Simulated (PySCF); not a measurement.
Gas-phase reaction: 3 H3SiNH2 + SiH4 ⇌ 3 NH3 + i-Si4H10

Computed with PySCF and rigid-rotor harmonic-oscillator thermochemistry at 1 bar. † marks an energy on the PBE0/def2-TZVP geometry and frequencies. All species are closed-shell singlets. B3LYP is the form with VWN-RPA correlation. H3SiNH2: computed as isolated molecules; such fragments, hydroxides, amides, oligomers or adducts are transient or little studied in the gas.

ωB97M-V/def2-TZVP† gives ΔH°(298 K) = 142 kJ.

### Question
What do B3LYP/def2-TZVP†, LDA/def2-TZVP†, r2SCAN/def2-TZVP† give?

### Answer
B3LYP/def2-TZVP†: 143 kJ; LDA/def2-TZVP†: 94 kJ; r2SCAN/def2-TZVP†: 114 kJ. For scale, ΔH°(298 K) is 142 kJ at this level, 129 kJ at ωB97X-V/def2-TZVP†, and runs from 81 to 194 kJ over the 17 levels computed.
